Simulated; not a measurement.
Breaking a bond: SeH, doublet.

Methods: UHF/aug-cc-pVDZ; UMP2 = MP2 on UHF/aug-cc-pVDZ, cores with 3d frozen; UCCSD = CCSD on UHF/aug-cc-pVDZ, cores with 3d frozen; UCCSD(T) = CCSD(T) on UHF/aug-cc-pVDZ, cores with 3d frozen; CASSCF(7,5)/aug-cc-pVDZ; MRCISD+Q = FIC MRCISD+Q on CASSCF(7,5)/aug-cc-pVDZ, cores with 3d frozen; NEVPT2 = SC NEVPT2 on CASSCF(7,5)/aug-cc-pVDZ, cores with 3d frozen; NEVPT4(SD) = FIC NEVPT4(SD) on CASSCF(7,5)/aug-cc-pVDZ, cores with 3d frozen; UCCSDT = CCSDT on UHF/aug-cc-pVDZ, cores with 3d frozen; UCCSDT(Q) = CCSDT(Q) on UHF/aug-cc-pVDZ, cores with 3d frozen; UKS-PBE = unrestricted PBE/aug-cc-pVDZ; UKS-CAM-B3LYP = unrestricted CAM-B3LYP/aug-cc-pVDZ; FCI = full CI/aug-cc-pVDZ, cores with 3d frozen.

All curves are set to zero at 1.49 Å and compared with full CI in the same basis at 1.49, 1.52, 1.57, 1.63, 1.71, 1.79, 1.88, 2.04, 2.23, 2.42, 2.66, 2.98, 3.29, 3.78, 4.34, 5.13 Å.

Question: Order the methods by the spread of their error (largest minus smallest) over these points.

Answer: UCCSDT(Q) has the smallest spread and UHF the largest. In order (eV): UCCSDT(Q) 0.0107, MRCISD+Q 0.0180, UCCSDT 0.0200, NEVPT4(SD) 0.0248, NEVPT2 0.1027, UCCSD(T) 0.1100, UCCSD 0.1807, UKS-PBE 0.2688, UKS-CAM-B3LYP 0.3050, CASSCF(7,5) 0.3953, UMP2 0.6012, UHF 1.1531.

Errors against full CI at some of the points (eV):

```
method         1.88 Å  2.23 Å  2.98 Å  3.78 Å  5.13 Å
-------------  ------  ------  ------  ------  ------
UCCSDT(Q)       0.001   0.003  -0.001  -0.003  -0.008
MRCISD+Q        0.002   0.002  -0.010  -0.015  -0.016
UCCSDT          0.003   0.008   0.006  -0.004  -0.010
NEVPT4(SD)     -0.003  -0.005  -0.018  -0.024  -0.025
NEVPT2         -0.026  -0.043  -0.083  -0.099  -0.103
UCCSD(T)        0.011   0.056   0.055  -0.006  -0.014
UCCSD           0.035   0.111   0.030  -0.043  -0.052
UKS-PBE        -0.042   0.060   0.215   0.222   0.226
UKS-CAM-B3LYP   0.100   0.285   0.227   0.216   0.219
CASSCF(7,5)    -0.088  -0.183  -0.340  -0.385  -0.395
UMP2            0.217   0.448  -0.038  -0.137  -0.148
UHF             0.223  -0.058  -0.780  -0.912  -0.930
```

The unrestricted determinant behind UHF, UMP2, UCCSD, UCCSD(T), UCCSDT, UCCSDT(Q) is spin-contaminated at 1.88 to 5.13 Å (<S²> up to 1.8, against 0.75 for a pure doublet). The unrestricted determinant behind UKS-PBE is spin-contaminated at 2.42 to 5.13 Å (<S²> up to 1.8, against 0.75 for a pure doublet). The unrestricted determinant behind UKS-CAM-B3LYP is spin-contaminated at 2.23 to 5.13 Å (<S²> up to 1.8, against 0.75 for a pure doublet).
